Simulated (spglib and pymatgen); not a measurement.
```cif
data_Cr2Er2O12Te2
_chemical_formula_sum 'Er2 Cr2 Te2 O12'
_space_group_name_H-M_alt 'P-31c'
_space_group_IT_number 163
_space_group_name_Hall '-P 3 2c'
_cell_length_a 5.18958
_cell_length_b 5.18958
_cell_length_c 9.69649
_cell_angle_alpha 90.000
_cell_angle_beta 90.000
_cell_angle_gamma 120.000
loop_
_atom_site_label
_atom_site_type_symbol
_atom_site_symmetry_multiplicity
_atom_site_Wyckoff_symbol
_atom_site_fract_x
_atom_site_fract_y
_atom_site_fract_z
_atom_site_occupancy
Er1 Er 2 b 0.00000 0.00000 0.00000 1
Cr1 Cr 2 c 0.33333 0.66667 0.25000 1
Te1 Te 2 d 0.66667 0.33333 0.25000 1
O1 O 12 i 0.36303 0.01046 0.36150 1
```

**Question.** Decompose the zone-centre vibrations into irreducible representations and say which are IR or Raman active.

**Answer.** Point group -3m, 18 atoms in the primitive cell, 54 modes. Γ = 3A1g + 5A2g + 8Eg + 4A1u + 6A2u + 10Eu. Acoustic: A2u + Eu. IR active: 5A2u + 9Eu. Raman active: 3A1g + 8Eg. Silent: 5A2g + 4A1u. (Labels as in phonopy's character tables, standard setting.)

Structure: Materials Project mp-1105511, relaxed with DFT. Worked out with spglib and pymatgen to 0.01 Å.
